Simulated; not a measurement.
Convergence test for WS2 (P6_3/mmc, 6 atoms in the cell)

```
WS2
1.0
    3.14346     0.00000     0.00000
   -1.57173     2.72232     0.00000
    0.00000     0.00000    12.81216
W S
2 4
Direct
  0.33333   0.66667   0.25000
  0.66667   0.33333   0.75000
  0.33333   0.66667   0.62980
  0.66667   0.33333   0.37020
  0.66667   0.33333   0.12980
  0.33333   0.66667   0.87020
```

Method of the run: HSE06, PAW files made with PBE (plane waves).

The starting cell comes from a database of computed structures (which also holds hypothetical and non-ambient phases and stackings), without a prior relaxation at this level. Its lattice was rescaled by a random factor within 2.5 % of one. Spin polarisation is off. In the base run, with a pressure of about 4 GPa the cell is away from its equilibrium volume at this level. The program's pressure includes its estimate of the finite-basis (Pulay) stress.

Held fixed: basis.ecutwfc = 420 eV; hamiltonian.xc = hse06; hamiltonian.pseudopotentials = {kind: paw} (the program's default PAW files); scf.occupations.method = fixed.

ΔF is the free energy per atom less that of the last row (10 10 2).

| kpoints.mp_grid.grid | ΔF (meV/atom) | pressure (GPa) | largest force (eV/Å) | k-points | iterations | rough core time (s) |
|---|---|---|---|---|---|---|
| 5 5 1 | 2.5 | 4.18 | 0.466 | 5 | 16 | 30 |
| 7 7 1 | 2.1 | 4.16 | 0.465 | 8 | 16 | 50 |
| 6 6 2 | 0.84 | 4.11 | 0.483 | 14 | 17 | 80 |
| 7 7 2 | -0.34 | 4.09 | 0.474 | 16 | 17 | 100 |
| 10 10 2 | 0.00 | 4.10 | 0.477 | 28 | 17 | 200 |

Pressure within 0.05 GPa of the last row: from kpoints.mp_grid.grid = 6 6 2 on; the one before it is off by 0.064 GPa. The value it settles on is 4.10 GPa at this level of theory and with the other settings as held.

Keys are those of the program.
